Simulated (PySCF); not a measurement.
Gas-phase reaction: 2 CuF + H2 → 2 CuH + F2

Method: PySCF energies plus ideal-gas RRHO corrections (1 bar). † marks an energy on the PBE0/def2-TZVP geometry and frequencies. CCSD(T) freezes the core. All species are closed-shell singlets. Cu: all electrons, no relativistic terms. CCSD(T) isn't extrapolated to the basis-set limit; its ΔH°(298 K) is 549.9 kJ in def2-SVP and 558.9 kJ in def2-TZVPP. The harmonic model lacks anharmonicity and excited electronic states, which grow with temperature; levels with a mode under 35 cm⁻¹ are left out. Warning, large T1 diagnostic: CuF, CuH (CCSD(T)/def2-TZVPP†).

ΔH° and ΔS° at 298 K: CCSD(T)/def2-TZVPP† 559 kJ, 11 J/K; HF/def2-TZVP† 654 kJ, 11 J/K; PBE0/def2-QZVP† 560 kJ, 11 J/K; r2SCAN/def2-TZVP† 539 kJ, 11 J/K; ωB97X-V/def2-TZVP† 569 kJ, 11 J/K.

**Question.** With the heat capacities included, give log10 K (1 bar) at 600, 800, 1200, 1600, 2500 K from CCSD(T)/def2-TZVPP†, HF/def2-TZVP†, PBE0/def2-QZVP†, r2SCAN/def2-TZVP†, ωB97X-V/def2-TZVP†.

**Answer.** 
```json
[
 {"T (K)": "600", "CCSD(T)/def2-TZVPP†": "-48.2", "HF/def2-TZVP†": "-56.4", "PBE0/def2-QZVP†": "-48.3", "r2SCAN/def2-TZVP†": "-46.5", "ωB97X-V/def2-TZVP†": "-49.0"},
 {"T (K)": "800", "CCSD(T)/def2-TZVPP†": "-36.1", "HF/def2-TZVP†": "-42.3", "PBE0/def2-QZVP†": "-36.2", "r2SCAN/def2-TZVP†": "-34.8", "ωB97X-V/def2-TZVP†": "-36.7"},
 {"T (K)": "1200", "CCSD(T)/def2-TZVPP†": "-24.0", "HF/def2-TZVP†": "-28.1", "PBE0/def2-QZVP†": "-24.0", "r2SCAN/def2-TZVP†": "-23.1", "ωB97X-V/def2-TZVP†": "-24.4"},
 {"T (K)": "1600", "CCSD(T)/def2-TZVPP†": "-17.9", "HF/def2-TZVP†": "-21.0", "PBE0/def2-QZVP†": "-18.0", "r2SCAN/def2-TZVP†": "-17.3", "ωB97X-V/def2-TZVP†": "-18.2"},
 {"T (K)": "2500", "CCSD(T)/def2-TZVPP†": "-11.4", "HF/def2-TZVP†": "-13.3", "PBE0/def2-QZVP†": "-11.4", "r2SCAN/def2-TZVP†": "-10.9", "ωB97X-V/def2-TZVP†": "-11.6"}
]
```
